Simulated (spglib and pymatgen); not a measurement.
Space group I4/mmm (No. 139); a = 5.122 Å, b = 5.122 Å, c = 18.154 Å, α = 90.00°, β = 90.00°, γ = 90.00°

```
atom  site  symmetry       x       y       z
----  ----  --------  ------  ------  ------
Sr      4c      mmm.  0.0000  0.5000  0.0000
Sr      4e       4mm  0.0000  0.0000  0.3223
Bi      4e       4mm  0.0000  0.0000  0.1349
```

Problem. Describe the stacking of atomic layers parallel to (001) and the surface mesh of an ideal cut.

Solution. Surface mesh 5.122 Å × 5.122 Å, angle 90.0°, area 26.23 Å². The stacking repeats (up to a lateral shift) every 9.077 Å. Layers (atoms within 0.1 Å grouped), per mesh:

```json
[
 {"layer": "1", "height (Å)": "0.00", "atoms": "Sr", "gap to next (Å)": "0.78"},
 {"layer": "2", "height (Å)": "0.78", "atoms": "Bi", "gap to next (Å)": "2.45"},
 {"layer": "3", "height (Å)": "3.23", "atoms": "Sr2", "gap to next (Å)": "2.45"},
 {"layer": "4", "height (Å)": "5.68", "atoms": "Bi", "gap to next (Å)": "0.78"},
 {"layer": "5", "height (Å)": "6.45", "atoms": "Sr", "gap to next (Å)": "2.62"}
]
```

Structure: Materials Project mp-29619, relaxed with DFT. Analysis: spglib and pymatgen, 0.01 Å.
